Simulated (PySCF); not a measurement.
C4H9O, SMILES [CH2]CCCO, multiplicity 2.

Geometry optimised at r2SCAN-D4/def2-SVP. The isomer is the one that the SMILES or the coordinates give; other isomers of the formula were not compared. The values are those of a single conformer.

These are SMD-M06-2X/6-31G* in PySCF values and carry that method's errors.

Solvation free energies are E(SMD) − E(gas) at the gas-phase geometry, for 1 M in both phases. In vacuum the dipole moment is 1.77 D.

**Question.** Estimate the solvation free energies in water, N,N-dimethylformamide, cyclohexanone. (An estimate is asked for; the answer gives what the named calculation found.)

**Answer.** 
```
solvent                ΔG(solv) (kcal/mol)  its non-electrostatic (CDS) part  dipole (D)
---------------------  -------------------  --------------------------------  ----------
water                                 -4.4                               3.3        2.27
N,N-dimethylformamide                 -4.7                              -1.0        2.03
cyclohexanone                         -4.6                              -1.1        2.01
```
